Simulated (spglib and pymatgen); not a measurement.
Total pair distribution g(r) of the ideal crystal, all pairs weighted alike, broadened by a Gaussian of σ = 0.08 Å:

(r (Å), g(r)): (2.4, 0.00); (2.5, 0.15); (2.6, 1.61); (2.7, 3.65); (2.8, 1.81); (2.9, 0.20); (3.0, 0.00); (3.1, 0.00); (3.2, 0.00); (3.3, 0.06); (3.4, 0.32); (3.5, 0.53); (3.6, 1.35); (3.7, 3.48); (3.8, 6.55); (3.9, 4.12); (4.0, 0.67); (4.1, 0.03); (4.2, 0.00); (4.3, 0.03); (4.4, 0.36); (4.5, 0.92); (4.6, 0.84); (4.7, 0.87); (4.8, 0.43); (4.9, 0.35); (5.0, 0.34); (5.1, 0.22); (5.2, 0.28); (5.3, 1.27); (5.4, 2.44); (5.5, 1.15); (5.6, 0.13); (5.7, 0.00); (5.8, 0.02); (5.9, 0.49); (6.0, 2.14)

**Question.** Which structure gives this pair distribution?
(A) Cs3Ca2Cl7, I4/mmm (No. 139), a = b = 5.4039 Å, c = 28.0625 Å, α = β = γ = 90.00°
(B) Cs2CaBr4, I4/mmm (No. 139), a = b = 5.6789 Å, c = 18.1215 Å, α = β = γ = 90.00°
(C) CsCdCl3, Pm-3m (No. 221), a = b = c = 5.2644 Å, α = β = γ = 90.00°
(D) CsGeCl3, R3m, hexagonal axes (No. 160), a = b = 7.6936 Å, c = 9.5349 Å, α = β = 90.00°, γ = 120.00°

**Answer.** A, Cs3Ca2Cl7, I4/mmm (No. 139), a = b = 5.4039 Å, c = 28.0625 Å, α = β = γ = 90.00°

Other candidates: Cs2CaBr4, DFT-relaxed, Materials Project mp-1025267; CsCdCl3, DFT-relaxed, Materials Project mp-568544; CsGeCl3, DFT-relaxed, Materials Project mp-22988.

Coordinates from mp-1213703 of the Materials Project (computed, not measured). Analysis: spglib and pymatgen, 0.01 Å.
